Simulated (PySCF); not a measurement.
Gas-phase reaction: 2 Si(NH2)4 + 4 N → 2 HSiNH2 + 5 N2H2

Energies from PySCF (xtb for GFN2), thermal terms from the rigid-rotor harmonic-oscillator model, ideal gas at 1 bar. † marks an energy on the PBE0/def2-TZVP geometry and frequencies; other levels use their own. 6-31G* has spherical d functions here. Open shells (unrestricted): N (multiplicity 4); the rest are closed-shell singlets. GFN2 has no spin-polarisation term. Si(NH2)4, HSiNH2: computed as isolated molecules; such fragments, hydroxides, amides, oligomers or adducts are transient or little studied in the gas. The harmonic model lacks anharmonicity and excited electronic states, which grow with temperature; levels with a mode under 35 cm⁻¹ are left out. Internal rotation in Si(NH2)4, HSiNH2 is treated as a harmonic vibration of one conformer, which makes the entropy rough.

| level | ΔE electronic, kJ | ΔH°(298 K), kJ | ΔS°(298 K), J/K | ΔG°(1800 K), kJ |
|---|---|---|---|---|
| GFN2-xTB | -1401 | -1427 | 270 | -1766 |
| HF/6-31G* | 988 | 992 | 305 | 612 |
| M06-2X/def2-TZVP† | 131 | 121 | 295 | -245 |
| PBE/def2-SVP | -311 | -325 | 287 | -677 |
| r2SCAN/def2-TZVP† | 158 | 147 | 295 | -219 |
| LDA/def2-TZVP† | -242 | -252 | 295 | -618 |
| ωB97M-V/def2-TZVP† | 41 | 31 | 295 | -335 |
ΔH° is lowest at GFN2-xTB and highest at HF/6-31G*. No reference value is set beside these.
